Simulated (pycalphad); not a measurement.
An equivalent pycalphad script:

```python
from pycalphad import Database, equilibrium, calculate, variables as v
import numpy as np
db = Database('COST507.tdb')
comps = ['LI', 'AL', 'MG', 'VA']
phases = ['AL12MG17', 'AL2LI3', 'AL4LI9', 'ALLI', 'ALLIMG_TAU', 'ALMG_BETA', 'ALMG_EPS', 'ALMG_GAMMA', 'BCC_A2', 'FCC_A1', 'HCP_A3', 'LIQUID']
eq = equilibrium(db, comps, phases, {v.X('AL'): 0.164, v.X('MG'): 0.73, v.T: np.arange(1600, 349, -50), v.P: 101325, v.N: 1}, output=['HM', 'SM'])
```

Computed with pycalphad from the COST 507 light-alloy database (1999), at 1 atm. No gas phase is included, though pure Mg would boil below 1327 °C. The database dates from 1999; later assessments differ in places, in temperatures and in the compounds included. Phase fractions are per mole of atoms. Diffusion is slow at the low end, where real alloys seldom reach equilibrium.

Results at three of the temperatures:

```
T = 1350.00 K, P = 101325 Pa, N = 1 mol of atoms
G = -83227 J/mol, H = 37198 J/mol, S = 89.20 J/(mol K)  (SER reference)
chemical potentials (J/mol): Li -101611, Al -91288, Mg -78747
phase             fraction      x(Li)      x(Al)      x(Mg)
LIQUID              1.0000     0.1060     0.1640     0.7300
```

```
T = 1000.00 K, P = 101325 Pa, N = 1 mol of atoms
G = -53668 J/mol, H = 25540 J/mol, S = 79.21 J/(mol K)  (SER reference)
chemical potentials (J/mol): Li -71535, Al -61071, Mg -49410
phase             fraction      x(Li)      x(Al)      x(Mg)
LIQUID              1.0000     0.1060     0.1640     0.7300
```

```
T = 350.00 K, P = 101325 Pa, N = 1 mol of atoms
G = -15277 J/mol, H = -3237 J/mol, S = 34.40 J/(mol K)  (SER reference)
chemical potentials (J/mol): Li -39930, Al -15875, Mg -11562
phase             fraction      x(Li)      x(Al)      x(Mg)
HCP_A3              0.6630   0.000356     0.0069     0.9927
ALLI                0.2145     0.4930     0.5068   0.000186
ALMG_GAMMA          0.1225       none     0.4140     0.5860
```

Changes of the phase set, refined by bisection:

```tsv
T (°C)	phases above	phases below
525.6	LIQUID	HCP_A3 + LIQUID
404.2	HCP_A3 + LIQUID	ALLI + HCP_A3 + LIQUID
386.3	ALLI + HCP_A3 + LIQUID	ALLI + HCP_A3
341.5	ALLI + HCP_A3	ALLI + ALMG_GAMMA + HCP_A3
```

Database names, with the compositions (at.%) that they take in these runs: ALLI: Al 50 Li 48 Mg 0-2; ALMG_GAMMA: Mg 59 Al 41. HCP_A3 is hcp. An entry "none" or "no" means that the model of the phase leaves that element out.
